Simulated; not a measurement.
## LiCrP3O9: paramagnetic NMR shifts

Wanted: contact shifts and dipolar anisotropies of 7Li, 31P and 17O in paramagnetic LiCrP3O9 at 320 K.

Program: an electronic-structure code. Level of theory: DFT, PBEsol+U, plane-wave PAW, default files (PAW set soft_2), collinear spin, scalar-relativistic. Results are calculated unless marked as measured.

## (1) Set-up

It takes space group Cc (No. 9, monoclinic). The conventional cell has a = 11.559 Å, b = 6.437 Å, c = 9.836 Å, α = 90.00°, β = 93.27°, γ = 90.00°. Cr has 4 O at 2.01 to 2.08 Å nearest. Nearest to P lie 4 O at 1.49 to 1.61 Å. Nearest to P lie 4 O at 1.50 to 1.60 Å. Nearest to O lie 1 P at 1.49 Å and 1 Li at 1.91 Å. Nearest to O lie 1 P at 1.49 Å and 1 Cr at 2.01 Å. Farther neighbours and most contacts between anions are not listed.

The cell is a computed entry of the Materials Project; it need not be the form that is stable at ambient conditions. The atoms were relaxed beforehand at this level of theory at fixed cell, with all moments parallel.

## (2) Saturated spin state

With all Cr moments parallel, the spin density at each nucleus is that of the fully magnetised paramagnet. A Hubbard U holds the open shell closer to the ion than the plain functional does, which changes how much spin reaches the ligands.

The input, input.yaml:

```yaml
crystal:
  lattice:
    - [5.779524, -3.218494, 0.0]
    - [5.779524, 3.218494, 0.0]
    - [-0.560773, 0.0, 9.819787]
  atoms:
    - { symbol: Cr, position: [0.6626519232, 0.6702035196, 0.99913812], spin: 4.0 }
    - { symbol: Cr, position: [0.6702035196, 0.6626519232, 0.49913812], spin: 4.0 }
    - { symbol: P, position: [0.7339419281, 0.9991309045, 0.249667657] }
    - { symbol: P, position: [0.7713240954, 0.2538054583, 0.7539346597] }
    - { symbol: P, position: [0.9486909874, 0.2910023702, 0.2403079742] }
    - { symbol: P, position: [0.2538054583, 0.7713240954, 0.2539346597] }
    - { symbol: P, position: [0.9991309045, 0.7339419281, 0.749667657] }
    - { symbol: P, position: [0.2910023702, 0.9486909874, 0.7403079742] }
    - { symbol: O, position: [0.6428182298, 0.3266604294, 0.6191033114] }
    - { symbol: O, position: [0.668298782, 0.4163228471, 0.8751647051] }
    - { symbol: O, position: [0.8076793315, 0.0041903596, 0.7945442489] }
    - { symbol: O, position: [0.9282546026, 0.659065822, 0.6190739002] }
    - { symbol: O, position: [0.2245651326, 0.7502938095, 0.712174462] }
    - { symbol: O, position: [0.4053071204, 0.927247364, 0.8782198525] }
    - { symbol: O, position: [0.4163228471, 0.668298782, 0.3751647051] }
    - { symbol: O, position: [0.659065822, 0.9282546026, 0.1190739002] }
    - { symbol: O, position: [0.1914275638, 0.0395478036, 0.2364605535] }
    - { symbol: O, position: [0.7502938095, 0.2245651326, 0.212174462] }
    - { symbol: O, position: [0.0041903596, 0.8076793315, 0.2945442489] }
    - { symbol: O, position: [0.0395478036, 0.1914275638, 0.7364605535] }
    - { symbol: O, position: [0.927247364, 0.4053071204, 0.3782198525] }
    - { symbol: O, position: [0.0495170376, 0.5885344098, 0.8716005817] }
    - { symbol: O, position: [0.5885344098, 0.0495170376, 0.3716005817] }
    - { symbol: O, position: [0.4226150721, 0.9481777613, 0.6186099144] }
    - { symbol: O, position: [0.3266604294, 0.6428182298, 0.1191033114] }
    - { symbol: O, position: [0.9481777613, 0.4226150721, 0.1186099144] }
    - { symbol: Li, position: [0.2139709303, 0.4547564043, 0.0320020593] }
    - { symbol: Li, position: [0.4547564043, 0.2139709303, 0.5320020593] }
magnetization:
  spin_polarized: true
kpoints:
  mp_grid: { grid: [4, 4, 3] }
scf:
  lower_state_search: "off"
  occupations: { method: fermi_dirac, width: 0.02 }
hamiltonian:
  xc: pbesol
  hubbard: [{ species: Cr, l: d, u_eff: 3.7 }]
output:
  efg:
    contact_densities: true
    quadrupole_moments_barn: { Cr: -0.15, O: -0.02558, Li: -0.0401 }
  forces: false
  write_density: true
  write_potential: true
  elf: true
  volumetric_format: npy
```

Command:

```console
$ dft run input.yaml --threads 8 --pin off --max-ram 16384MiB --backend cpu --events-out ev --progress --plain --runs-dir out
```

Numbers of over 12 decimals in the logs are rounded to 6 here.

What it wrote:

```text
[a pick of lines, long numbers rounded; other set-up, energy and force rows are left out]
Functional definition: PBEsol
Crystal: 28 atoms, lattice volume = 365.323 Å³
Basis set: ecut = 420 eV, 7127 PW (Γ)
Symmetry: 2 space group operations
Magnetic group: BNS 9.37 (UNI 44), of the structure as read, at distance tolerance 7.1e-5 Å
k-points: 17 of 48 (time reversal used)
Functional: x = pbesol(κ = 0.804, μ = 0.123457), c = pbesol(β = 0.046)
SCF iter   1: F=—  HF=-21665.791575 eV  |F-HF|=—  |Δ(HF+E_count)|=         —  Δρ=8.40e-2 (↑8.40e-2 ↓4.90e-2)  dr2=7.23e1  dr2_m=3.49e0  M=8.012 μB ∫|m|=9.900 μB  β_m=0.30  ethr=3.10e-3  ⟨swp⟩=7.0  Hψ=18499  notcnv=0  defer=231
preconditioner: auto → Resta (q_TF=auto, 2.406 Å⁻¹)  ε∞=3.4  [insulator: Δε(μ)=0.060 eV  Ē_g=15.557 eV  σ=0.020 eV  W_gap=0.60  n_scr=96 (ndim 8)  ℏωp=24.0 eV  f_vac=0.076  D(μ)=2.68/eV (n_scr^D=8)  ε∞_Penn≈3.4]
SCF iter   2: F=—  HF=-21652.212208 eV  |F-HF|=—  |Δ(HF+E_count)|=    1.36e1  Δρ=3.32e-2 (↑3.32e-2 ↓2.79e-2)  dr2=1.31e1  dr2_m=4.15e-1  M=8.000 μB ∫|m|=8.707 μB  β_m=0.30  ethr=3.10e-3  ⟨swp⟩=4.0  Hψ=8423  notcnv=0  defer=783
SCF iter   3: F=—  HF=-21650.004079 eV  |F-HF|=—  |Δ(HF+E_count)|=    2.21e0  Δρ=1.92e-2 (↑1.92e-2 ↓1.56e-2)  dr2=2.58e0  dr2_m=1.74e-1  M=8.000 μB ∫|m|=8.571 μB  β_m=0.30  ethr=3.10e-3  ⟨swp⟩=3.2  Hψ=6982  notcnv=0  defer=827
SCF iter   4: F=—  HF=-21650.006968 eV  |F-HF|=—  |Δ(HF+E_count)|=   2.89e-3  Δρ=1.15e-2 (↑1.15e-2 ↓9.53e-3)  dr2=7.05e-1  dr2_m=8.72e-2  M=8.000 μB ∫|m|=8.480 μB  β_m=0.30  ethr=1.50e-3  ⟨swp⟩=3.4  Hψ=5368  notcnv=0  defer=822
SCF iter   5: F=—  HF=-21650.229618 eV  |F-HF|=—  |Δ(HF+E_count)|=   2.23e-1  Δρ=8.28e-3 (↑8.28e-3 ↓6.55e-3)  dr2=4.05e-1  dr2_m=4.89e-2  M=8.000 μB ∫|m|=8.425 μB  β_m=0.65  ethr=4.10e-4  ⟨swp⟩=3.1  Hψ=4129  notcnv=0  defer=822
SCF iter   6: F=—  HF=-21650.564446 eV  |F-HF|=—  |Δ(HF+E_count)|=   3.35e-1  Δρ=2.25e-3 (↑2.01e-3 ↓2.25e-3)  dr2=4.36e-2  dr2_m=8.19e-4  M=8.000 μB ∫|m|=8.298 μB  β_m=0.60  ethr=2.35e-4  ⟨swp⟩=4.6  Hψ=7187  notcnv=0  defer=821
SCF iter   7: F=—  HF=-21650.563555 eV  |F-HF|=—  |Δ(HF+E_count)|=   8.91e-4  Δρ=6.72e-4 (↑6.72e-4 ↓4.96e-4)  dr2=4.84e-3  dr2_m=4.04e-4  M=8.000 μB ∫|m|=8.278 μB  β_m=0.74  ethr=2.54e-5  ⟨swp⟩=3.5  Hψ=7075  notcnv=0  defer=811
SCF iter   8: F=—  HF=-21650.569543 eV  |F-HF|=—  |Δ(HF+E_count)|=   5.99e-3  Δρ=3.24e-4 (↑3.24e-4 ↓2.83e-4)  dr2=1.35e-3  dr2_m=3.69e-5  M=8.000 μB ∫|m|=8.272 μB  β_m=0.78  ethr=2.81e-6  ⟨swp⟩=3.5  Hψ=5785  notcnv=0  defer=811
SCF iter   9: F=—  HF=-21650.570902 eV  |F-HF|=—  |Δ(HF+E_count)|=   1.36e-3  Δρ=1.17e-4 (↑1.17e-4 ↓1.09e-4)  dr2=1.91e-4  dr2_m=2.13e-6  M=8.000 μB ∫|m|=8.269 μB  β_m=0.80  ethr=7.82e-7  ⟨swp⟩=2.3  Hψ=6282  notcnv=0  defer=811
SCF iter  10: F=—  HF=-21650.571181 eV  |F-HF|=—  |Δ(HF+E_count)|=   2.79e-4  Δρ=4.48e-5 (↑4.48e-5 ↓3.42e-5)  dr2=1.88e-5  dr2_m=1.00e-6  M=8.000 μB ∫|m|=8.269 μB  β_m=0.86  ethr=1.11e-7  ⟨swp⟩=2.9  Hψ=5886  notcnv=0  defer=811
SCF iter  11: F=—  HF=-21650.571136 eV  |F-HF|=—  |Δ(HF+E_count)|=   4.48e-5  Δρ=3.14e-5 (↑3.14e-5 ↓2.65e-5)  dr2=8.89e-6  dr2_m=3.22e-7  M=8.000 μB ∫|m|=8.269 μB  β_m=0.80  ethr=1.09e-8  ⟨swp⟩=2.6  Hψ=6716  notcnv=0  defer=811
SCF iter  12: F=—  HF=-21650.571140 eV  |F-HF|=—  |Δ(HF+E_count)|=   4.18e-6  Δρ=1.04e-5 (↑1.04e-5 ↓7.70e-6)  dr2=7.66e-7  dr2_m=4.83e-8  M=8.000 μB ∫|m|=8.269 μB  β_m=0.85  ethr=5.17e-9  ⟨swp⟩=2.4  Hψ=6125  notcnv=0  defer=811
SCF iter  13: F=—  HF=-21650.571141 eV  |F-HF|=—  |Δ(HF+E_count)|=   6.00e-7  Δρ=5.17e-6 (↑5.17e-6 ↓3.66e-6)  dr2=1.74e-7  dr2_m=1.10e-8  M=8.000 μB ∫|m|=8.269 μB  β_m=0.84  ethr=4.45e-10  ⟨swp⟩=2.9  Hψ=6235  notcnv=0  defer=811
SCF iter  14: F=-21650.571141 eV  HF=-21650.571141 eV  |F-HF|=8.10e-9  |Δ(HF+E_count)|=   4.86e-8  Δρ=3.06e-6 (↑3.06e-6 ↓1.49e-6)  dr2=4.25e-8  dr2_m=5.25e-9  M=8.000 μB ∫|m|=8.269 μB  ethr=5.81e-11  ⟨swp⟩=16.2  Hψ=22761  notcnv=0
SCF 1 converged in 14 iterations: F = -21650.571141 eV  dr2 = 4.25e-8
SCF converged after 14 iterations
Magnetization: 8.0000 μB (90.0000 up, 82.0000 down)
Absolute magnetization: 8.2748 μB (∫|ρ↑−ρ↓|, with the PAW one-centre terms)
Per-site moments (μB) at R_I (Å): [(3.090090, 0.829463), (3.090090, 0.829463), (0.00157056, 0.613522), (0.00155815, 0.615123), (0.00218892, 0.616812), (0.00155815, 0.615123), (0.00157056, 0.613522), (0.00218892, 0.616812), (0.00791366, 0.616484), (-0.00716972, 0.615123), (0.00189711, 0.662825), (-0.00714035, 0.616865), (0.00181925, 0.658896), (-0.00909449, 0.616812), (-0.00716972, 0.615123), (-0.00714035, 0.616865),  [...]
Free energy (F): -21650.571141 eV
Fermi energy:    5.801273 eV
--- PAW observables at the nuclei: V_zz in 10²¹ V/m², potentials from the cell's mean, atoms counted from 1 ---
  atom   1  Cr V_zz =    -3.312238   η = 0.4405   by run symmetry: allowed   C_q = +12.0134 MHz
            electrostatic potential = -2853.696947 V   contact ρ = 76126.607024 e/Å³   contact ρ_s (e/Å³): all electrons -2.464005, valence +4.543665
  atom   2  Cr V_zz =    -3.312238   η = 0.4405   by run symmetry: allowed   C_q = +12.0134 MHz
            electrostatic potential = -2853.696947 V   contact ρ = 76126.607024 e/Å³   contact ρ_s (e/Å³): all electrons -2.464005, valence +4.543665
[...]
electrostatic potential = -618.844763 V   contact ρ = 2142.178631 e/Å³   contact ρ_s (e/Å³): all electrons -0.291435, valence -0.294840
  atom  11  O  V_zz =   +12.990873   η = 0.4561   by run symmetry: allowed   C_q = -8.0351 MHz
            electrostatic potential = -617.269509 V   contact ρ = 2141.745231 e/Å³   contact ρ_s (e/Å³): all electrons +0.045148, valence +0.047782
  atom  12  O  V_zz =    +9.578794   η = 0.2672   by run symmetry: allowed   C_q = -5.9247 MHz
            electrostatic potential = -618.807997 V   contact ρ = 2142.215585 e/Å³   contact ρ_s (e/Å³): all electrons -0.298917, valence -0.301880
  atom  13  O  V_zz =   +13.549761   η = 0.4306   by run symmetry: allowed   C_q = -8.3808 MHz
            electrostatic potential = -617.208950 V   contact ρ = 2141.463512 e/Å³   contact ρ_s (e/Å³): all electrons +0.050356, valence +0.052586
  atom  14  O  V_zz =    +9.168434   η = 0.2690   by run symmetry: allowed   C_q = -5.6709 MHz
            electrostatic potential = -618.760513 V   contact ρ = 2142.695714 e/Å³   contact ρ_s (e/Å³): all electrons -0.233922, valence -0.244110
  atom  15  O  V_zz =    +9.600269   η = 0.3406   by run symmetry: allowed   C_q = -5.9380 MHz
            electrostatic potential = -618.844763 V   contact ρ = 2142.178631 e/Å³   contact ρ_s (e/Å³): all electrons -0.291435, valence -0.294840
  atom  16  O  V_zz =    +9.578794   η = 0.2672   by run symmetry: allowed   C_q = -5.9247 MHz
            electrostatic potential = -618.807997 V   contact ρ = 2142.215585 e/Å³   contact ρ_s (e/Å³): all electrons -0.298917, valence -0.301880
  atom  17  O  V_zz =   +13.506608   η = 0.4823   by run symmetry: allowed   C_q = -8.3541 MHz
            electrostatic potential = -617.231998 V   contact ρ = 2141.372242 e/Å³   contact ρ_s (e/Å³): all electrons +0.010077, valence +0.009117
  atom  18  O  V_zz =   +13.549761   η = 0.4306   by run symmetry: allowed   C_q = -8.3808 MHz
            electrostatic potential = -617.208950 V   contact ρ = 2141.463512 e/Å³   contact ρ_s (e/Å³): all electrons +0.050356, valence +0.052586
  atom  19  O  V_zz =   +12.990873   η = 0.4561   by run symmetry: allowed   C_q = -8.0351 MHz
            electrostatic potential = -617.269509 V   contact ρ = 2141.745231 e/Å³   contact ρ_s (e/Å³): all electrons +0.045148, valence +0.047782
  atom  20  O  V_zz =   +13.506608   η = 0.4823   by run symmetry: allowed   C_q = -8.3541 MHz
            electrostatic potential = -617.231998 V   contact ρ = 2141.372242 e/Å³   contact ρ_s (e/Å³): all electrons +0.010077, valence +0.009117
  atom  21  O  V_zz =    +9.168434   η = 0.2690   by run symmetry: allowed   C_q = -5.6709 MHz
            electrostatic potential = -618.760513 V   contact ρ = 2142.695714 e/Å³   contact ρ_s (e/Å³): all electrons -0.233922, valence -0.244110
  atom  22  O  V_zz =    +8.286975   η = 0.4528   by run symmetry: allowed   C_q = -5.1257 MHz
            electrostatic potential = -619.110540 V   contact ρ = 2143.014687 e/Å³   contact ρ_s (e/Å³): all electrons +0.280821, valence +0.290588
  atom  23  O  V_zz =    +8.286975   η = 0.4528   by run symmetry: allowed   C_q = -5.1257 MHz
            electrostatic potential = -619.110540 V   contact ρ = 2143.014687 e/Å³   contact ρ_s (e/Å³): all electrons +0.280821, valence +0.290588
  atom  24  O  V_zz =    +9.177317   η = 0.6560   by run symmetry: allowed   C_q = -5.6764 MHz
            electrostatic potential = -618.410352 V   contact ρ = 2142.237933 e/Å³   contact ρ_s (e/Å³): all electrons -0.174870, valence -0.186651
  atom  25  O  V_zz =    +7.823507   η = 0.4648   by run symmetry: allowed   C_q = -4.8390 MHz
            electrostatic potential = -619.088044 V   contact ρ = 2143.493190 e/Å³   contact ρ_s (e/Å³): all electrons +0.276180, valence +0.284198
  atom  26  O  V_zz =    +9.177317   η = 0.6560   by run symmetry: allowed   C_q = -5.6764 MHz
            electrostatic potential = -618.410352 V   contact ρ = 2142.237933 e/Å³   contact ρ_s (e/Å³): all electrons -0.174870, valence -0.186651
  atom  27  Li V_zz =    +0.217958   η = 0.5569   by run symmetry: allowed   C_q = -0.2113 MHz
            electrostatic potential = -166.790863 V   contact ρ = 92.929976 e/Å³   contact ρ_s (e/Å³): all electrons +0.002267, valence +0.002202
  atom  28  Li V_zz =    +0.217958   η = 0.5569   by run symmetry: allowed   C_q = -0.2113 MHz
            electrostatic potential = -166.790863 V   contact ρ = 92.929976 e/Å³   contact ρ_s (e/Å³): all electrons +0.002267, valence +0.002202
--- Band table (eV; the first three rows and the last of 34) ---
  k-point 0 ↑: bands = ["-66.9376", "-66.9376", "-39.3245", "-39.3245", "-38.5920", "-38.5920", "-38.5739", "-38.5738", "-38.1257", "-38.1257", "-19.0175", "-18.9958", "-17.3881", "-17.3874", "-17.3232", "-17.3088", "-15.7152", "-15.7149", "-15.6563", "-15.6391", "-15.3523", "-15.2447", "-15.0096", "-14.8834", "-14.6670", "-14.6300", "-14.6113", "-14.5867", "-7.3362", "-7.3286", "-7.2069", "-7.1736", "-5.5420", "-5.5 [...]
  k-point 1 ↑: bands = ["-66.9376", "-66.9376", "-39.3245", "-39.3245", "-38.5920", "-38.5920", "-38.5738", "-38.5738", "-38.1257", "-38.1257", "-19.0121", "-19.0013", "-17.3880", "-17.3876", "-17.3196", "-17.3123", "-15.7163", "-15.7163", "-15.6500", "-15.6414", "-15.3345", "-15.2840", "-14.9626", "-14.9028", "-14.6619", "-14.6435", "-14.6049", "-14.5925", "-7.3307", "-7.3272", "-7.2028", "-7.1858", "-5.5326", "-5.5 [...]
  k-point 2 ↑: bands = ["-66.9377", "-66.9376", "-39.3246", "-39.3244", "-38.5920", "-38.5920", "-38.5739", "-38.5738", "-38.1257", "-38.1257", "-18.9912", "-18.9745", "-17.4339", "-17.4069", "-17.3718", "-17.3465", "-15.7391", "-15.6921", "-15.6172", "-15.5915", "-15.3110", "-15.2442", "-14.9844", "-14.8844", "-14.6683", "-14.6311", "-14.6184", "-14.5932", "-7.3841", "-7.3562", "-7.2550", "-7.2152", "-5.4861", "-5.4 [...]
  k-point 16 ↓: bands = ["-63.1777", "-63.1777", "-39.3234", "-39.3234", "-35.1632", "-35.1631", "-35.0803", "-35.0802", "-33.9122", "-33.9122", "-18.9611", "-18.9542", "-17.4822", "-17.4679", "-17.3396", "-17.3319", "-15.6726", "-15.6587", "-15.6117", "-15.5964", "-15.2365", "-15.2341", "-14.9347", "-14.8922", "-14.6359", "-14.6208", "-14.5969", "-14.5872", "-7.4418", "-7.3918", "-7.2137", "-7.2028", "-5.4416", "-5. [...]
Occupation matrices written to <dir>
```

It took 37 s on 8 threads of Arm Neoverse V2, shared host; peak memory 2.5 GiB.

The cell holds 8.00 μB on 2 Cr, so S = 2.00. The contact field is B = (2μ₀/3) μB ρ_s, 7.769 T for 1 e/Å³, and A_iso = γB/(2πS) sums over all ions. The valence part leaves out the polarisation of the shells that the files keep in the core (H has none; for Li and Na most or all inner electrons count as valence):

| site | atom | atoms in cell | links to Cr | field (T) | valence part (T) | A_iso (MHz) |
| --- | --- | --- | --- | --- | --- | --- |
| Li | 27 | 2 | 2 Cr through links of 86° (1), 97° (1) and 118° (1) | 0.0176 | 0.0171 | 0.146 |
| P(1) | 3 | 2 | 2 Cr through links of 115° (1) and 149° (1) | 0.438 | 0.436 | 3.78 |
| P(2) | 4 | 2 | 2 Cr through links of 115° (1) and 148° (1) | 0.522 | 0.517 | 4.50 |
| P(3) | 5 | 2 | 2 Cr through links of 129° (1) and 139° (1) | 1.30 | 1.28 | 11.3 |
| O(1) | 9 | 2 | bonded to 1 Cr at 2.66 Å | 2.15 | 2.21 | -6.20 |
| O(2) | 10 | 2 | bonded to 1 Cr at 2.01 Å | -2.26 | -2.29 | 6.54 |
| O(3) | 11 | 2 | no Cr within 3.2 Å | 0.351 | 0.371 | -1.01 |
| O(4) | 12 | 2 | bonded to 1 Cr at 2.02 Å | -2.32 | -2.35 | 6.71 |
| O(5) | 13 | 2 | no Cr within 3.2 Å | 0.391 | 0.409 | -1.13 |
| O(6) | 14 | 2 | bonded to 1 Cr at 2.04 Å | -1.82 | -1.90 | 5.25 |
| O(7) | 17 | 2 | no Cr within 3.2 Å | 0.0783 | 0.0708 | -0.226 |
| O(8) | 22 | 2 | bonded to 1 Cr at 2.69 Å | 2.18 | 2.26 | -6.30 |
| O(9) | 24 | 2 | bonded to 1 Cr at 2.08 Å | -1.36 | -1.45 | 3.92 |

Spin density in the ac plane at fractional y = 0.225, with atoms of P and O and Li within 0.2 Å of it.

Ten even steps from '_' (-0.87 × 1e-3 e/Å³) to '@' (4.25 × 1e-3 e/Å³), each cell a mean:
```
........................::::::......
......................::::------::..
..........::........::::--==**++--::
....................::::..::##%%==::
..........::......::::::..__++%%==..
==____..::......::::--==++--::::....
::__............::::--**%%**::..__..
..............::::::==**##==::......
............::::::::--++++--::......
::......::::::..::::--====--......::
::......::::........::::::......::::
::............................::::::
::::::......................::::::::
----::::........::::::::::::::::::--
++--::::........::----::::....::--++
==__..........::::====--::....::++##
::__..........::--====--::::::::**%%
::::::::......::--==--::--##++..--==
--::::......::::::----::==@@%%::::--
++..__......::::::::::::::------==##
++::........::::::::::::......::--++
==--::::::....::::::::..........::--
::::::::..........................::
..::................................
```
Columns run along a (6.6 Å), rows up along c (9.8 Å). Atoms in or near the plane, at fractional coordinates: P at (0.77, 0.75), O at (0.75, 0.21), O at (0.04, 0.74), Li at (0.45, 0.53).

(Part 1 of 2 ends here.)

[Logs are printed without paths, hosts, clocks, repeated set-up lines and the standing remarks that a program may print on its own settings, such as how far it seeks lower states.]

[Hosts, paths, dates, database ids (printed as entryN), source tags and the programs' standing remarks are cut or masked in the printed files.]
